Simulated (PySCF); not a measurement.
Gas-phase reaction: Ga2O + 2 H + O = 2 GaOH

Method: PySCF energies plus ideal-gas RRHO corrections (1 bar). † marks an energy on the PBE0/def2-TZVP geometry and frequencies; other levels use their own. Open shells (unrestricted): H (multiplicity 2), O (multiplicity 3); the rest are closed-shell singlets. Spin-orbit splitting is ignored; it lowers the true energy and changes the entropy of O. Ga: all electrons, no relativistic terms. GaOH: computed as isolated molecules; such fragments, hydroxides, amides, oligomers or adducts are transient or little studied in the gas.

| level | ΔH°(298 K), kJ |
|---|---|
| BLYP/def2-TZVP† | [?] |
| M06-2X/def2-TZVP† | -880 |
| PBE/def2-TZVP† | [?] |
| PBE0/def2-SVP† | -845 |
| PBE0/def2-TZVP | [?] |
| ωB97M-V/def2-TZVP† | -882 |

### Question
What belongs in the gaps?

### Answer

- BLYP/def2-TZVP†, ΔH°(298 K), kJ: -887
- PBE/def2-TZVP†, ΔH°(298 K), kJ: -893
- PBE0/def2-TZVP, ΔH°(298 K), kJ: -862
